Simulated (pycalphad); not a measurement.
CALPHAD calculation (pycalphad, COST 507 light-alloy database (1999)), 1 atm. The database dates from 1999; later assessments differ in places, in temperatures and in the compounds included. Amounts are mole fractions of atoms.

Task: Give the equilibrium state of Al-70.8Zn (at.%) at 550 K.

Result: hcp (Zn), fraction 0.673, with 98.4 Zn at.%; fcc, fraction 0.327, with 14.0 Zn at.%.

Task: Give the equilibrium state of Al-70.8Zn (at.%) at 700 K.

Result: liquid, fraction 0.721, with 78.8 Zn at.%; fcc, fraction 0.279, with 50.2 Zn at.%.
